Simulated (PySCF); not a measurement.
Gas-phase reaction: 2 MoO3 + 4 Cl = 2 MoO2Cl2 + O2

Method: PySCF energies (xtb for GFN2) plus ideal-gas RRHO corrections (1 bar). † marks an energy on the PBE0/def2-TZVP geometry and frequencies; other levels use their own. MP2 freezes the core. Open shells (unrestricted): Cl (multiplicity 2), O2 (multiplicity 3); the rest are closed-shell singlets. GFN2 has no spin-polarisation term. Spin-orbit splitting is ignored; it lowers the true energy and changes the entropy of Cl. Mo: scalar-relativistic def2 core potential, no spin-orbit coupling. MP2 isn't extrapolated to the basis-set limit. Strong static correlation: MoO3.

ωB97M-V/def2-TZVP† gives ΔH°(298 K) = -1106 kJ.

Problem. What do MP2/def2-TZVPP†, GFN2-xTB, PBE0/def2-TZVP give?

Solution. MP2/def2-TZVPP†: -1065 kJ; GFN2-xTB: -1075 kJ; PBE0/def2-TZVP: -1106 kJ. For scale, ΔH°(298 K) is -1106 kJ at this level, -1107 kJ at ωB97X-V/def2-TZVP†, and runs from -1282 to -890 kJ over the 18 levels computed.
